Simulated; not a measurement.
# S on Cu(100): change of the work function, part 3 of 3

Wanted: Δφ(θ) for S/Cu(100), starting from the hollow site.

Plane-wave DFT, PBE, built-in PAW.

So far, work function, upper face (eV): step 2 (the clean slab) 4.57; step 3 (17 atoms, coverage 0.25 ML, cell 2x2) 5.13.

**4. Adsorbate added, k-mesh 12×12×1, coverage 1 ML**

System of this step: Cu4S (S/Cu(100)). The cell holds 5 atoms: 4 Cu and 1 S. Its edges and angles: a = 2.553 Å, b = 2.553 Å, c = 25.061 Å, α = 90.0°, β = 90.0°, γ = 90.0°. Vacuum lies along c.

Another coverage, to see how the dipoles act on each other as their distance changes.

input.yaml reads:

```yaml
crystal:
  lattice:
    - [2.5526554801, 0.0, 0.0]
    - [0.0, 2.5526554801, 0.0]
    - [0.0, 0.0, 25.0614243211]
  atoms:
    - { symbol: Cu, position: [0.5, 0.5, 0.3591176577] }
    - { symbol: Cu, position: [0.0, 0.0, 0.431140699] }
    - { symbol: Cu, position: [0.5, 0.5, 0.5044138629] }
    - { symbol: Cu, position: [0.0, 0.0, 0.575305265] }
    - { symbol: S, position: [0.5, 0.5, 0.6408823423] }
kpoints:
  mp_grid: { grid: [12, 12, 1] }
hamiltonian:
  xc: pbe
scf:
  occupations: { method: fermi_dirac, width: 0.1 }
  convergence: { dr2_threshold: 1.0e-08 }
efield:
  axis: 3
  dipole_correction: true
  ramp_position: 0.97
  ramp_width: 0.06
relax:
  f_tol: 0.02
  max_steps: 60
  constraints: [{ sites: [0, 1] }]
output:
  write_potential: true
  write_density: true
  volumetric_format: npy
```

The run is started by

```sh
$ dft run input.yaml --threads 4 --pin off --max-ram 6144MiB --backend cpu --events-out ev --progress --plain --runs-dir out
```

Numbers of over 12 decimals in the logs are rounded to 6 here.

The program printed:

```text
[...]
Crystal: 5 atoms, lattice volume = 163.301 Å³
Basis set: ecut = 420 eV, 3207 PW (Γ), exchange–correlation on 36×36×360 points (8 copies of the dense FFT grid, shifted against one another)
Bands: 50, of which v1, the nominal top of the filled ones, is band 41 counted from 1 (40 counted from 0)
Symmetry: 8 space group operations
[...]
k-points: 28 of 144
[...]
SCF iter   1: F=—  HF=-27401.370804 eV  |F-HF|=—  |Δ(HF+E_count)|=         —  Δρ=3.71e-3  dr2=2.09e-1  ethr=1.77e-3  p=0.010 e·Å  D=1.07e-2 V/Å  ΔV_dip=-0.27 eV  dr2_dipole=8.02e-2  V_vac-E_F(+/−)=4.26/4.53 eV  ⟨swp⟩=10.0  Hψ=6688  notcnv=0  defer=26
[...]
SCF iter  11: F=-27401.370343 eV  HF=-27401.370343 eV  |F-HF|=1.44e-7  |Δ(HF+E_count)|=   4.93e-7  Δρ=1.54e-6  dr2=3.42e-9  ethr=1.22e-11  p=-0.011 e·Å  D=-1.18e-2 V/Å  ΔV_dip=0.30 eV  dr2_dipole=3.96e-13  V_vac-E_F(+/−)=4.80/4.51 eV  ⟨swp⟩=9.7  Hψ=9309  notcnv=0
SCF 1 converged in 11 iterations: F = -27401.370343 eV  dr2 = 3.42e-9
[...]
relax step   1: F+E_penalty+E_count = -27401.37034280 eV  Δ(F+E_penalty+E_count) = +0.000e0 eV  max|allowed force component| = 9.732e-1 eV/Å  Δτ_max = 0.0000 Å  (11 SCF iters, accepted)
[...]
SCF iter  11: F=-27401.438434 eV  HF=-27401.438434 eV  |F-HF|=3.64e-8  |Δ(HF+E_count)|=   1.96e-9  Δρ=1.27e-6  dr2=3.06e-9  ethr=1.22e-11  p=-0.012 e·Å  D=-1.35e-2 V/Å  ΔV_dip=0.34 eV  dr2_dipole=1.98e-11  V_vac-E_F(+/−)=4.85/4.51 eV  ⟨swp⟩=9.2  Hψ=8997  notcnv=0
SCF 2 converged in 11 iterations: F = -27401.438434 eV  dr2 = 3.06e-9
relax step   2: F+E_penalty+E_count = -27401.43843402 eV  Δ(F+E_penalty+E_count) = -6.809e-2 eV  max|allowed force component| = 6.660e-1 eV/Å  Δτ_max = 0.1056 Å  (11 SCF iters, accepted)
SCF iter   1: F=—  HF=-27401.513038 eV  |F-HF|=—  |Δ(HF+E_count)|=         —  Δρ=6.93e-3  dr2=1.14e-1  ethr=1.17e-3  p=-0.012 e·Å  D=-1.35e-2 V/Å  ΔV_dip=0.34 eV  dr2_dipole=3.03e-2  V_vac-E_F(+/−)=4.91/4.57 eV  ⟨swp⟩=5.5  Hψ=4071  notcnv=0  defer=53
[...]
SCF iter  12: F=-27401.503388 eV  HF=-27401.503388 eV  |F-HF|=6.78e-8  |Δ(HF+E_count)|=   2.81e-7  Δρ=1.41e-6  dr2=2.25e-9  ethr=1.22e-11  p=-0.016 e·Å  D=-1.81e-2 V/Å  ΔV_dip=0.45 eV  dr2_dipole=8.24e-12  V_vac-E_F(+/−)=4.98/4.52 eV  ⟨swp⟩=7.9  Hψ=9701  notcnv=0
SCF 3 converged in 12 iterations: F = -27401.503388 eV  dr2 = 2.25e-9
relax step   3: F+E_penalty+E_count = -27401.50338785 eV  Δ(F+E_penalty+E_count) = -6.495e-2 eV  max|allowed force component| = 8.027e-2 eV/Å  Δτ_max = 0.2000 Å  (12 SCF iters, accepted)
SCF iter   1: F=—  HF=-27401.505859 eV  |F-HF|=—  |Δ(HF+E_count)|=         —  Δρ=1.75e-3  dr2=6.76e-3  ethr=8.56e-5  p=-0.016 e·Å  D=-1.81e-2 V/Å  ΔV_dip=0.45 eV  dr2_dipole=1.63e-3  V_vac-E_F(+/−)=4.99/4.53 eV  ⟨swp⟩=4.4  Hψ=3560  notcnv=0  defer=53
[...]
SCF iter  10: F=-27401.504988 eV  HF=-27401.504988 eV  |F-HF|=2.35e-8  |Δ(HF+E_count)|=   2.36e-8  Δρ=1.42e-6  dr2=3.05e-9  ethr=1.22e-11  p=-0.018 e·Å  D=-1.94e-2 V/Å  ΔV_dip=0.49 eV  dr2_dipole=6.21e-12  V_vac-E_F(+/−)=5.00/4.52 eV  ⟨swp⟩=9.0  Hψ=8857  notcnv=0
SCF 4 converged in 10 iterations: F = -27401.504988 eV  dr2 = 3.05e-9
relax step   4: F+E_penalty+E_count = -27401.50498832 eV  Δ(F+E_penalty+E_count) = -1.600e-3 eV  max|allowed force component| = 6.341e-3 eV/Å  Δτ_max = 0.0473 Å  (10 SCF iters, accepted)
[...]
WARN: The input density's exchange-correlation potential varies sharply where the density is thin. Do not read a vacuum level from v_tot or v_xc, or from such a field of the output density. On a cell that repeats whose density bears no net charge and no dipole along the vacuum's axis use v_es (v_loc + v_h of the components); under efield.dipole_correction with no amplitude use v_es + v_field, which holds any external [...]
SCF converged after 10 iterations
Free energy (F): -27401.504988 eV
[...]
Internal energy: -27401.441495 eV  (E = F + TS)
E sigma→0 (E₀):  -27401.473242 eV
Entropy (-TS):   -0.063493 eV (-12.699 meV/atom)
Fermi energy:    2.888580 eV
Dipole field:    D = -0.019409 V/Å  (p = -0.017516 e·Å, saw-weighted, corrected)
Work function:   Φ+ = 5.0048 eV   Φ− = 4.5184 eV
[...]
--- Forces (eV/Å), atoms counted from 1 ---
  atom   1  Cu     0.00000000     0.00000000     0.12008713
  atom   2  Cu    -0.00000000     0.00000000    -0.11398778
  atom   3  Cu    -0.00000000     0.00000000    -0.00634079
  atom   4  Cu    -0.00000000     0.00000000     0.00606172
  atom   5  S     -0.00000000     0.00000000    -0.00582891
  max |Σ_I F_I| component: 8.64e-6 eV/Å
--- Band table (eV; the first three rows and the last of 28) ---
  k-point 0: bands = [... 37 lower, 1.1886, 1.3904, 1.3904, 1.4441, 3.2663, 5.2857, 5.2857, 6.6810, ... 5 higher]
  k-point 1: bands = [... 37 lower, 1.1512, 1.3747, 1.4376, 1.4893, 3.5841, 4.1730, 5.3694, 6.8445, ... 5 higher]
  k-point 2: bands = [... 37 lower, 1.1270, 1.3125, 1.4336, 1.9819, 2.2596, 4.3240, 5.6088, 7.3074, ... 5 higher]
  k-point 27: bands = [... 37 lower, 1.5009, 1.8257, 3.0696, 5.3319, 5.3319, 5.7848, 7.2601, 7.2601, ... 5 higher]
--- Relaxed structure (4 steps of the walk, 4 accepted, 0 SCFs on fresh bases) ---
  F+E_penalty+E_count = -27401.50498832 eV   max|allowed force component| = 6.341e-3 eV/Å
  atoms:
    - { symbol: Cu, position: [0.5, 0.5, 0.3591176577] }
    - { symbol: Cu, position: [0.0, 0.0, 0.431140699] }
    - { symbol: Cu, position: [0.5, 0.5, 0.504505] }
    - { symbol: Cu, position: [0, 0.0, 0.578553] }
    - { symbol: S, position: [0.5, 0.5, 0.654963] }
```

The job ended after 25 s (4 threads of Intel Xeon Platinum 8259CL at 2.50GHz (Skylake/Cascade Lake), shared host; peak memory 0.62 GiB; 94 s of CPU time).

Step by step:

```csv
step,energy less that of the first step (eV),largest force component (eV/Å)
1,0.0000,0.9732
2,-0.0681,0.6660
3,-0.1330,0.0803
4,-0.1346,0.0063
```

The run keeps the 8 symmetry operations that it works with, so distortions that break them were not tested.

The atoms that moved most (Å):

```csv
atom,dx,dy,dz,length
S5,0.000,0.000,0.353,0.353
Cu4,0.000,0.000,0.081,0.081
```

The relaxed structure:

```
Cu S
1.0
     2.55266    0.00000    0.00000
     0.00000    2.55266    0.00000
     0.00000    0.00000   25.06142
Cu S
4 1
Cartesian
  1.2763 1.2763 9.0000
  0.0000 0.0000 10.8050
  1.2763 1.2763 12.6436
  0.0000 0.0000 14.4994
  1.2763 1.2763 16.4143
```

This step gave:

```
energy at zero smearing        : -27401.4732 eV
work function, upper face      : 5.005 eV
work function, lower face      : 4.518 eV
dipole along the normal        : -0.01752 e·Å
step between the vacuum levels : 0.4864 eV
```

Running mean over 1.805 Å of the planar mean; the ramp of the sawtooth is left out. The electron's electrostatic potential energy less the Fermi level by z:

```csv
z (Å),electron's electrostatic potential energy less the Fermi level (eV)
3.5,4.52
4.0,4.52
4.5,4.52
5.0,4.52
5.5,4.51
6.0,4.48
6.5,4.39
7.0,4.05
7.5,2.67
8.0,-1.46
8.5,-6.21
9.0,-8.30
9.5,-8.64
10.0,-8.74
10.5,-8.80
11.0,-8.74
11.5,-8.51
12.0,-8.49
12.5,-8.64
13.0,-8.50
13.5,-8.31
14.0,-8.56
14.5,-8.91
15.0,-8.55
15.5,-7.91
16.0,-7.85
16.5,-7.66
17.0,-4.79
17.5,-0.0744
18.0,3.60
18.5,4.73
19.0,4.95
19.5,4.99
20.0,5.00
20.5,5.00
21.0,5.00
21.5,5.00
```

The relaxation took 4 steps and lowered the energy by 0.13 eV; the largest force on the free atoms ends at 0.0063 eV/Å.

The covered face has 5.00 eV, +0.43 eV against the clean one; the bare back face has moved by -0.06 eV, a measure of how thin the slab is.

**5. Work function against coverage**

This step: plane-wave DFT, PBE, built-in PAW; work function against coverage.

The runs are now put side by side.

Numbers from this step:

- work function of the clean face: 4.571 eV
- largest change of the work function: 0.5626 eV

The work function of the covered face by coverage:

```csv
coverage (adsorbates/nm²),work function of the covered face (eV)
0.00,4.57
3.84,5.13
15.35,5.00
```

The dipole per adsorbate comes from the change of the cell's dipole. Coverage, by row:

```csv
coverage (1/nm²),coverage (ML),work function (eV),change (eV),"dipole per adsorbate, positive end outwards (debye)",mean height of the added atoms over the highest substrate atom (Å)
3.837,0.25,5.133,0.5626,-0.431,1.355
15.35,1,5.005,0.4341,-0.086,1.915
```

**6. Summary of results**

```yaml
work_function_of_the_clean_face: 4.57 eV
work_function_at_0p25_ml: 5.13 eV
work_function_at_1_ml: 5.00 eV
dipole_per_adsorbate_at_0p25_ml_positive_end_outwards: -0.43 D
```

**Reading.** S raises the work function of Cu(100) at the lowest coverage, by 0.56 eV: the adsorbate layer has its negative end outwards. At the highest coverage the adsorbates are pressed to about 2.6 Å, closer than unbonded atoms of this kind usually come, so a real layer may not reach it. The slab has 4 layers, at the tabulated experimental lattice constant, one starting site was run, and quantum-size effects of a slab this thin can reach one or two tenths of an eV.

[Logs are printed without paths, hosts, clocks, repeated set-up lines and the standing remarks that a program may print on its own settings, such as how far it seeks lower states.]

[Hosts, paths, dates, database ids (printed as entryN), source tags and the programs' standing remarks are cut or masked in the printed files.]

[Maps of the electrostatic potential energy from the program leave out the sawtooth potential of an applied field or a dipole correction, so their vacuum need not be flat; planar profiles and work functions include it.]
